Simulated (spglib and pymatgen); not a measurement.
**V₃Sb in Pm-3n**

```cif
data_Sb2V6
_chemical_formula_sum 'V6 Sb2'
_space_group_name_H-M_alt 'Pm-3n'
_space_group_IT_number 223
_space_group_name_Hall '-P 4n 2 3'
_cell_length_a 4.90963
_cell_length_b 4.90963
_cell_length_c 4.90963
_cell_angle_alpha 90.000
_cell_angle_beta 90.000
_cell_angle_gamma 90.000
loop_
_atom_site_label
_atom_site_type_symbol
_atom_site_symmetry_multiplicity
_atom_site_Wyckoff_symbol
_atom_site_fract_x
_atom_site_fract_y
_atom_site_fract_z
_atom_site_occupancy
V1 V 6 c 0.00000 0.50000 0.25000 1
Sb1 Sb 2 a 0.00000 0.00000 0.00000 1
```

**Question.** Decompose the zone-centre vibrations into irreducible representations and say which are IR or Raman active.

**Answer.** Point group m-3m, 8 atoms in the primitive cell, 24 modes. Γ = A2g + Eg + T1g + T2g + 3T1u + 2T2u. Acoustic: T1u. IR active: 2T1u. Raman active: Eg + T2g. Silent: A2g + T1g + 2T2u. (Labels as in phonopy's character tables, standard setting.)

Structure: Materials Project mp-1555, relaxed with DFT. By spglib and pymatgen, symprec 0.01 Å.
